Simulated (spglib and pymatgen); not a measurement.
Space group I4₁/amd, origin choice 1 (No. 141); a = b = 4.6563 Å, c = 6.0532 Å, α = β = γ = 90.00°

| atom | site | symmetry | x | y | z |
|---|---|---|---|---|---|
| Li | 4b | -4m2 | 0.0000 | 0.0000 | 0.5000 |
| Ag | 4a | -4m2 | 0.0000 | 0.0000 | 0.0000 |

### Question
What layers does a cut along (001) meet, and what is the surface unit cell?

### Answer
Surface mesh 4.656 Å × 4.656 Å, angle 90.0°, area 21.68 Å². The stacking repeats (up to a lateral shift) every 3.027 Å. Layers (atoms within 0.1 Å grouped), per mesh:

```tsv
layer	height (Å)	atoms	gap to next (Å)
1	0.00	Ag Li	1.51
2	1.51	Ag Li	1.51
```

Coordinates from mp-1018026 of the Materials Project (computed, not measured). By spglib and pymatgen, symprec 0.01 Å.
